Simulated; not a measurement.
# Transmission past a defect: zigzag graphene nanoribbon (N = 2, H edges), Pt in place of one edge or surface C, part 4 of 4

Aim: how much does this defect scatter, and at which energies?

DFT PBE, plane waves, PAW; relaxation of a wire's period (the session's first sound run).

So far. Step 3 (The perfect wire): At the computed energy nearest the Fermi level there are 0 spin-up and 0 spin-down channels. Step 4 (Relaxing the junction): The largest force component on a free atom ends at 0.068 eV/Å, under the limit of 0.07. Pt ends nearest to H at 1.67 Å, C at 1.94 Å and C at 1.94 Å. 2 atoms of the wire itself, hydrogen apart, moved by over 0.45 Å, up to 0.52 Å.

## 5. Transmission

This step: DFT PBE, plane waves, PAW; transmission of a junction in a wire.

The cell is now read as a scatterer between two semi-infinite leads, named by two sites one period apart. The scattering states in its self-consistent potential are matched to the leads' states at each energy. One point across is taken, as for a wire in vacuum.

Input file input.yaml:

```yaml
crystal:
  lattice:
    - [11.98, 0.0, 0.0]
    - [0.0, 7.0, 0.0]
    - [0.0, 0.0, 22.1654399468]
  atoms:
    - { symbol: H, position: [0.291327004, 0.5, -1.0e-10] }
    - { symbol: C, position: [0.382536655, 0.5, -1.0e-10], spin: 0.11 }
    - { symbol: C, position: [0.617463339, 0.5, -1.0e-10], spin: -0.11 }
    - { symbol: H, position: [0.708672991, 0.5, -1.0e-10] }
    - { symbol: C, position: [0.439001745, 0.5, 0.0555555559], spin: -0.07 }
    - { symbol: C, position: [0.560998266, 0.5, 0.0555555559], spin: 0.07 }
    - { symbol: H, position: [0.291327004, 0.5, 0.1111111109] }
    - { symbol: C, position: [0.382536655, 0.5, 0.1111111109], spin: 0.11 }
    - { symbol: C, position: [0.617463339, 0.5, 0.1111111109], spin: -0.11 }
    - { symbol: H, position: [0.708672991, 0.5, 0.1111111109] }
    - { symbol: C, position: [0.439001745, 0.5, 0.1666666669], spin: -0.07 }
    - { symbol: C, position: [0.560998266, 0.5, 0.1666666669], spin: 0.07 }
    - { symbol: H, position: [0.291327004, 0.5, 0.2222222219] }
    - { symbol: C, position: [0.382536655, 0.5, 0.2222222219], spin: 0.11 }
    - { symbol: C, position: [0.617463339, 0.5, 0.2222222219], spin: -0.11 }
    - { symbol: H, position: [0.708672991, 0.5, 0.2222222219] }
    - { symbol: C, position: [0.439001745, 0.5, 0.2777777779], spin: -0.07 }
    - { symbol: C, position: [0.560998266, 0.5, 0.2777777779], spin: 0.07 }
    - { symbol: H, position: [0.2886504169, 0.5332498774, 0.3301073727] }
    - { symbol: C, position: [0.3797669929, 0.5246753087, 0.3322014371] }
    - { symbol: C, position: [0.6153955958, 0.512926033, 0.3341105104], spin: -0.11 }
    - { symbol: H, position: [0.7066287356, 0.5068948348, 0.3357822356] }
    - { symbol: C, position: [0.4350643704, 0.5634178645, 0.3854189284] }
    - { symbol: C, position: [0.5556206813, 0.5400273442, 0.3883139045], spin: 0.08 }
    - { symbol: H, position: [0.2643177269, 0.8956884971, 0.4422671526], spin: 0.06 }
    - { symbol: Pt, position: [0.3438691903, 0.699051108, 0.4434966463], spin: 0.1 }
    - { symbol: C, position: [0.6106823449, 0.5386670514, 0.4446028927], spin: -0.12 }
    - { symbol: H, position: [0.7011552675, 0.5163985892, 0.4447878969] }
    - { symbol: C, position: [0.4350690226, 0.5723780986, 0.5038236992] }
    - { symbol: C, position: [0.5555229186, 0.547364254, 0.50078388], spin: 0.08 }
    - { symbol: H, position: [0.2888490299, 0.5470113777, 0.5594396252] }
    - { symbol: C, position: [0.3799664318, 0.5381711617, 0.5574057941] }
    - { symbol: C, position: [0.6151213497, 0.523376129, 0.5551206187], spin: -0.11 }
    - { symbol: H, position: [0.706306563, 0.5154379306, 0.553622832] }
    - { symbol: C, position: [0.4390059657, 0.5115740575, 0.6119900267], spin: -0.06 }
    - { symbol: C, position: [0.5604888247, 0.5107419525, 0.6113120384], spin: 0.07 }
    - { symbol: H, position: [0.291327004, 0.5, 0.6666666669] }
    - { symbol: C, position: [0.382536655, 0.5, 0.6666666669], spin: 0.11 }
    - { symbol: C, position: [0.617463339, 0.5, 0.6666666669], spin: -0.11 }
    - { symbol: H, position: [0.708672991, 0.5, 0.6666666669] }
    - { symbol: C, position: [0.439001745, 0.5, 0.7222222219], spin: -0.07 }
    - { symbol: C, position: [0.560998266, 0.5, 0.7222222219], spin: 0.07 }
    - { symbol: H, position: [0.291327004, 0.5, 0.7777777779] }
    - { symbol: C, position: [0.382536655, 0.5, 0.7777777779], spin: 0.11 }
    - { symbol: C, position: [0.617463339, 0.5, 0.7777777779], spin: -0.11 }
    - { symbol: H, position: [0.708672991, 0.5, 0.7777777779] }
    - { symbol: C, position: [0.439001745, 0.5, 0.8333333329], spin: -0.07 }
    - { symbol: C, position: [0.560998266, 0.5, 0.8333333329], spin: 0.07 }
    - { symbol: H, position: [0.291327004, 0.5, 0.8888888889] }
    - { symbol: C, position: [0.382536655, 0.5, 0.8888888889], spin: 0.11 }
    - { symbol: C, position: [0.617463339, 0.5, 0.8888888889], spin: -0.11 }
    - { symbol: H, position: [0.708672991, 0.5, 0.8888888889] }
    - { symbol: C, position: [0.439001745, 0.5, 0.9444444444], spin: -0.07 }
    - { symbol: C, position: [0.560998266, 0.5, 0.9444444444], spin: 0.07 }
magnetization:
  spin_polarized: true
kpoints:
  mp_grid: { grid: [1, 1, 4] }
scf:
  occupations: { method: fermi_dirac, width: 0.05 }
hamiltonian:
  xc: pbe
output:
  transmission:
    e_range: [-1.5, 1.5]
    de: 0.05
    kmesh: [1, 1]
    reduced_basis: true
    leads: [[49, 1]]
  dos: { projected: true, e_range: [-4, 3] }
  write_potential: true
  write_density: true
  volumetric_format: npy
  elf: true
basis:
  ecutwfc: "340 eV"
```

The run is started by

```console
dft run input.yaml --threads 4 --pin off --max-ram 16384MiB --backend cpu --events-out ev --progress --plain --runs-dir out
```

Numbers of over 12 decimals in the logs are rounded to 6 here.

The log of the run:

```text
[...]
Crystal: 54 atoms, lattice volume = 1858.794 Å³
Basis set: ecut = 340 eV, 26487 PW (Γ)
Bands: 144, of which v1, the nominal top of the filled ones, is band 88 counted from 1 (87 counted from 0)
Symmetry: 1 space group operations
[...]
k-points: 3 of 4 (time reversal used)
[...]
Starting moments: Σ|m| = 2.95 μB on 33 of 54 sites
[...]
SCF iter   1: F=—  HF=-21308.024190 eV  |F-HF|=—  |Δ(HF+E_count)|=         —  Δρ=3.11e-2 (↑3.11e-2 ↓3.09e-2)  dr2=8.51e1  dr2_m=5.24e-2  M=0.090 μB ∫|m|=0.248 μB  β_m=0.30  ethr=3.10e-3  ⟨swp⟩=6.3  Hψ=4036  notcnv=0  defer=110
[...]
SCF iter  23: F=-21584.017510 eV  HF=-21584.017510 eV  |F-HF|=1.19e-9  |Δ(HF+E_count)|=   5.05e-9  Δρ=1.68e-7 (↑1.68e-7 ↓7.30e-8)  dr2=1.57e-9  dr2_m=1.56e-10  M=-0.098 μB ∫|m|=2.524 μB  ethr=2.30e-12  ⟨swp⟩=21.8  Hψ=8195  notcnv=0
SCF 1 converged in 23 iterations: F = -21584.017510 eV  dr2 = 1.57e-9
[...]
transmission: 50 of 300 steps passed
transmission: 75 of 300 steps passed
[...]
transmission: 300 of 300 steps passed
WARN: The output density's exchange-correlation potential varies sharply where the density is thin. Do not read a vacuum level from v_tot or v_xc, or from such a field of the output density. On a cell that repeats whose density bears no net charge and no dipole along the vacuum's axis use v_es (v_loc + v_h of the components); under efield.dipole_correction with no amplitude use v_es + v_field, which holds any externa [...]
SCF converged after 23 iterations
Magnetization: -0.0977 μB (87.9511 up, 88.0489 down)
Absolute magnetization: 2.5222 μB (∫|ρ↑−ρ↓|, with the PAW one-centre terms)
[...]
Per-site moments (μB) at R_I (Å): [(-0.000971773, 0.450735), (0.025459, 0.450735), (-0.027995, 0.450735), (0.00107916, 0.450735), (-0.015527, 0.579554), (0.015374, 0.579554), (-0.000893705, 0.450735), (0.023373, 0.450735), (-0.027218, 0.450735), (0.00104982, 0.450735), (-0.014501, 0.579554), (0.015055, 0.579554), (-0.00074414, 0.450735), (0.019250, 0.450735), (-0.025939, 0.450735), (0.00100061, 0.450735), (-0.013366, [...]
Free energy (F): -21584.017510 eV
[...]
Internal energy: -21583.979851 eV  (E = F + TS)
E sigma→0 (E₀):  -21583.998681 eV
Entropy (-TS):   -0.037659 eV (-0.697 meV/atom)
Fermi energy:    -1.970650 eV
[...]
--- Band table (eV; the first three rows and the last of 6) ---
  k-point 0 ↑: bands = [... 84 lower, -3.2655, -3.1441, -2.2294, -2.0530, -1.6867, -1.6383, -0.4437, 0.1403, ... 52 higher]
  k-point 1 ↑: bands = [... 84 lower, -3.1452, -3.0359, -2.4021, -2.1612, -1.7129, -1.3498, -0.5589, 0.1489, ... 52 higher]
  k-point 2 ↑: bands = [... 84 lower, -3.1465, -2.7722, -2.6692, -2.2522, -1.6770, -1.0985, -0.7457, 0.2036, ... 52 higher]
  k-point 2 ↓: bands = [... 84 lower, -3.1242, -2.7608, -2.6609, -2.2638, -1.8072, -1.1094, -0.7809, 0.2045, ... 52 higher]
--- Transmission ---
  basis      : 593 plane waves across, 25 finite elements along
  points     : 1, standing for a mesh of 1 x 1
[...]
crystal 0  : C4H2, at the sites [49, 1], period 2.4628 Å, over 14.78 Å; its Hamiltonian steps by up to 52.6 meV: too much for a lead, lay more layers or, if its atoms are ordered, name the step of that order
[...]
channels       : 0.000000e0 up, 0.000000e0 down
[...]
slowest decay  : 0.0275 /Å at (0.0000, 0.0000)
  junction   : crystal 0 to crystal 0, 1.15 to 20.85 Å
    transmission   : 0.000000e0 up, 0.000000e0 down
    error estimate : 0.000000e0 up, 0.000000e0 down from the reduction of the transverse basis, at the most 8.723898e-5 at -1.150000 eV
[...]
```

Wall time 3.6 min (4 threads of Arm Neoverse V1, shared host); peak memory 3.6 GiB; 12 min of CPU time.

This step gave:

| Item | Value |
| --- | --- |
| energy at zero smearing | -21583.9987 eV |
| total moment | -0.09773 μB |
| absolute moment | 2.522 μB |
| transmission at the energy nearest the Fermi level, spin up | 0 |
| transmission at the energy nearest the Fermi level, spin down | 0 |
| step of the lead's Hamiltonian | 52.6 meV |
| slowest decay in the lead at the energy nearest the Fermi level | 0.0275 Å⁻¹ |

Table of transmission by energy, zero at the Fermi level:

```
energy (eV)  spin up  spin down
      -1.50    0.309      0.300
      -1.40    0.730      0.667
      -1.35    0.830      0.783
      -1.25    0.915      0.896
      -1.20    0.931      0.922
      -1.10    0.950      0.947
      -1.00    0.954      0.956
      -0.95    0.953      0.958
      -0.85    0.950      0.958
      -0.75    0.944      0.954
      -0.70    0.940      0.951
      -0.60    0.928      0.944
      -0.55    0.920      0.939
      -0.45    0.896      0.925
      -0.35     1.04       1.21
      -0.30     1.50       1.17
      -0.25     1.65      0.857
      -0.20     1.55          0
      -0.10        0          0
      -0.05        0          0
       0.00        0          0
       0.05        0          0
       0.10        0          0
       0.20     1.04      0.889
       0.25     1.05       1.02
       0.30    0.961       1.03
       0.35    0.984      0.994
       0.45    0.945      0.905
       0.55    0.864      0.837
       0.60    0.826      0.808
       0.70    0.754      0.755
       0.75    0.720      0.730
       0.85    0.656      0.681
       0.95    0.595      0.633
       1.00    0.566      0.609
       1.10    0.508      0.561
       1.20    0.451      0.511
       1.25    0.423      0.486
       1.35    0.367      0.434
       1.40    0.339      0.407
       1.50    0.284      0.352
```

Table of open channels of the lead by energy, zero at the Fermi level:

```
energy (eV)  spin up  spin down
      -1.50        1          1
      -1.35        1          1
      -1.20        1          1
      -1.05        1          1
      -0.95        1          1
      -0.80        1          1
      -0.65        1          1
      -0.50        1          1
      -0.35        2          2
      -0.20        2          0
      -0.05        0          0
       0.00        0          0
       0.05        0          0
       0.20        2          2
       0.35        1          2
       0.50        1          1
       0.65        1          1
       0.80        1          1
       0.95        1          1
       1.05        1          1
       1.20        1          1
       1.35        1          1
       1.50        1          1
```

Projected DOS an atom over height of the atomic layer and energy from the Fermi level.  broadened by a Gaussian of 0.15 eV, since few k-points sample the long cell.

Values in states/eV, 12 rows by 16 columns, each cell a mean:
```
0.05 0.07 0.04 0.07 0.04 0.07 0.08 0.10 0.03 0.06 0.06 0.05 0.07 0.03 0.07 0.03
0.02 0.05 0.03 0.03 0.04 0.04 0.08 0.05 0.03 0.04 0.03 0.04 0.03 0.05 0.02 0.06
0.03 0.10 0.05 0.07 0.07 0.07 0.16 0.07 0.08 0.05 0.07 0.07 0.07 0.10 0.04 0.12
0.04 0.11 0.06 0.09 0.08 0.09 0.28 0.10 0.11 0.05 0.10 0.08 0.08 0.10 0.05 0.13
0.04 0.06 0.05 0.06 0.06 0.07 0.18 0.08 0.08 0.04 0.07 0.05 0.06 0.05 0.05 0.05
0.04 0.05 0.05 0.05 0.07 0.11 0.77 0.22 0.07 0.06 0.04 0.05 0.04 0.06 0.04 0.06
0.06 0.07 0.06 0.08 0.08 0.17 0.93 0.32 0.07 0.10 0.06 0.06 0.06 0.05 0.06 0.05
0.09 0.06 0.10 0.08 0.09 0.21 0.72 0.33 0.09 0.09 0.08 0.08 0.07 0.07 0.08 0.07
0.22 0.12 0.17 0.12 0.16 0.20 0.35 0.26 0.13 0.18 0.11 0.17 0.17 0.12 0.22 0.08
0.18 0.10 0.15 0.17 0.18 0.18 0.26 0.22 0.12 0.22 0.12 0.14 0.15 0.12 0.13 0.09
0.19 0.14 0.21 0.19 0.18 0.20 0.26 0.24 0.14 0.23 0.18 0.18 0.16 0.14 0.20 0.12
0.54 0.45 0.56 0.47 0.41 0.33 0.40 0.36 0.32 0.52 0.48 0.54 0.49 0.42 0.47 0.36
```
Columns: height of the atomic layer (Å) from 1.23 to 22.2; rows upwards: energy from the Fermi level (eV) from -3.98 to 1.47.

Spin density in the ca plane at fractional y = 0.523, with atoms of H and C within 0.2 Å of it.

Ten even steps from '0' (-5.24 × 1e-2 e/Å³) to '9' (5.41 × 1e-2 e/Å³), each cell a mean:
```
44444444444444444444444444444444444444444444
44444444444444444444444444444444444444444444
44444444444444444444444444444444444444444444
44444444444444444444444444444444444444444444
44444444444444444444444444444444444444444444
44544444444444444444444444444444444444444454
55554445555444555544455544455554445555444555
44444444444444445444455544445544444444444444
41034544114454313455442445443244544114454301
41145554114555313455430345542245554114555301
54455755445665444566544457654455655445565444
54445554445555444555544455554445554444555444
44444444444444444444444444454444444444444444
45544244554334455432455442345544344554324555
59954445885444575444455544456754445885444698
56654445665444555544455544455554445665444566
44444444444444444444455444444444444444444444
44444444444444444444444444444444444444444444
44444444444444444444444444444444444444444444
44444444444444444444444444444444444444444444
44444444444444444444444444444444444444444444
44444444444444444444444444444444444444444444
44444444444444444444444444444444444444444444
44444444444444444444444444444444444444444444
```
Columns run along c (16.0 Å, from fractional 0.08 to 0.80 of the cell), rows up along a (12.0 Å). Atoms in or near the plane, at fractional coordinates: H at (0.11, 0.29), C at (0.11, 0.38), C at (0.11, 0.62), H at (0.11, 0.71), C at (0.17, 0.44), C at (0.17, 0.56), H at (0.22, 0.29), C at (0.22, 0.38), C at (0.22, 0.62), H at (0.22, 0.71), C at (0.28, 0.44), C at (0.28, 0.56), H at (0.33, 0.29), C at (0.33, 0.38) and more.

ELF in the ca plane at fractional y = 0.523, with atoms of H and C within 0.2 Å of it. It is the smooth field of the valence electrons, not physical close to the nuclei.

Values in units of 1e-1, 13 rows by 16 columns, each cell a mean:
```
0.0 0.0 0.0 0.0 0.0 0.0 0.0 0.0 0.0 0.0 0.0 0.0 0.0 0.0 0.0 0.0
0.5 0.2 0.2 0.5 0.0 0.4 0.1 0.1 0.2 0.0 0.5 0.1 0.3 0.4 0.0 0.6
6.8 3.1 3.1 6.9 0.4 6.7 2.9 2.8 5.4 0.7 7.3 1.8 4.3 5.8 0.9 7.5
9.5 5.6 5.6 9.6 1.7 9.6 5.5 6.1 9.2 2.5 9.9 4.1 7.0 8.8 2.6 9.9
6.2 5.3 5.3 6.2 3.9 6.1 5.0 5.4 6.5 3.6 6.2 4.8 5.7 6.1 4.1 6.2
6.1 6.3 6.3 6.1 5.1 5.8 6.1 6.7 6.4 5.3 5.8 5.8 6.5 6.4 5.3 5.8
2.8 5.6 5.6 2.8 7.2 2.4 6.1 5.3 2.9 7.3 2.3 6.2 4.9 3.5 7.0 2.1
6.1 6.7 6.7 6.1 5.6 5.8 6.8 6.1 4.9 6.3 5.8 6.3 6.8 6.5 5.7 5.8
7.2 5.0 5.0 7.2 3.0 7.2 4.6 3.3 3.3 3.1 7.0 4.5 5.7 6.8 3.1 7.5
9.5 5.5 5.5 9.4 2.2 9.8 3.8 2.4 3.3 1.2 9.4 4.9 6.6 8.7 2.4 9.9
5.1 2.1 2.1 4.8 0.4 4.7 0.7 1.0 1.5 0.2 3.9 1.7 2.6 4.3 0.5 5.8
0.2 0.1 0.1 0.1 0.0 0.1 0.0 0.2 0.3 0.0 0.0 0.0 0.1 0.1 0.0 0.2
0.0 0.0 0.0 0.0 0.0 0.0 0.0 0.0 0.0 0.0 0.0 0.0 0.0 0.0 0.0 0.0
```
Columns run along c (16.0 Å, from fractional 0.08 to 0.80 of the cell), rows up along a (12.0 Å). Atoms in or near the plane, at fractional coordinates: H at (0.11, 0.29), C at (0.11, 0.38), C at (0.11, 0.62), H at (0.11, 0.71), C at (0.17, 0.44), C at (0.17, 0.56), H at (0.22, 0.29), C at (0.22, 0.38), C at (0.22, 0.62), H at (0.22, 0.71), C at (0.28, 0.44), C at (0.28, 0.56), H at (0.33, 0.29), C at (0.33, 0.38) and more.

Valence density in the ca plane at fractional y = 0.523, with atoms of H and C within 0.2 Å of it. It is the smooth field of the valence electrons, not physical close to the nuclei.

Ten even steps from '0' (0.0 e/Å³) to '9' (1.9 e/Å³), each cell a mean:
```
00000000000000000000000000000000000000000000
00000000000000000000000000000000000000000000
00000000000000000000000000000000000000000000
00000000000000000000000000000000000000000000
00000000000000000000000000000000000000000000
00000000000000000000000000000000000000000000
52000144100014410002531000252000145100014410
83100277310137620014862001594100278310037720
86323588632368852237984224796322589632368853
89878988987898997789999778999867999987899898
35788633589853468975458997545889744589864458
12586211268521137842114874111477311259621126
12687311369631247852124773101366411369731137
57999866798976689997668864111468765799986679
98655899865689975579997542111245799975689986
85211478421258731136973111111111378621148741
73000266200037520015841000110000147410026620
21000022100012200002310000000000023100012200
00000000000000000000000000000000000000000000
00000000000000000000000000000000000000000000
00000000000000000000000000000000000000000000
00000000000000000000000000000000000000000000
00000000000000000000000000000000000000000000
00000000000000000000000000000000000000000000
```
Columns run along c (16.0 Å, from fractional 0.00 to 0.72 of the cell), rows up along a (12.0 Å). Atoms in or near the plane, at fractional coordinates: C at (0.06, 0.44), C at (0.06, 0.56), H at (0.11, 0.29), C at (0.11, 0.38), C at (0.11, 0.62), H at (0.11, 0.71), C at (0.17, 0.44), C at (0.17, 0.56), H at (0.22, 0.29), C at (0.22, 0.38), C at (0.22, 0.62), H at (0.22, 0.71), C at (0.28, 0.44), C at (0.28, 0.56) and more.

The transmission at the computed energy nearest the Fermi level is 0 and 0 for spin up and down, with 0 spin-up and 0 spin-down channels open in the lead. The lead's Hamiltonian steps by 52.6 meV, which the program calls too much for a lead.

## 6. Outcome

**Reading.** Summed over the computed window, 69 % of the lead's open channels pass the defect. The energy step of 0.05 eV was too wide for the program's own thermal average, so the values at 300 K come from a linear interpolation of T(E) and are rough where T(E) is steep. Transport is coherent and elastic here: the atoms are frozen, so scattering by vibrations plays no part. The free region is short: held atoms still bear up to 0.8 eV/Å after a relaxation. Spin-orbit coupling is left out, which matters for the bands of heavy atoms. No search over magnetic orders was made; another may lie lower. In 1 run the program finds the step of the lead's Hamiltonian too large, so longer leads may change the transmission. A cutoff under the files' recommended one was taken to save time; its effect on T(E) was not tested here.

[Logs are printed without paths, hosts, clocks, repeated set-up lines and the standing remarks that a program may print on its own settings, such as how far it seeks lower states.]

[Hosts, paths, dates, database ids (printed as entryN), source tags and the programs' standing remarks are cut or masked in the printed files.]
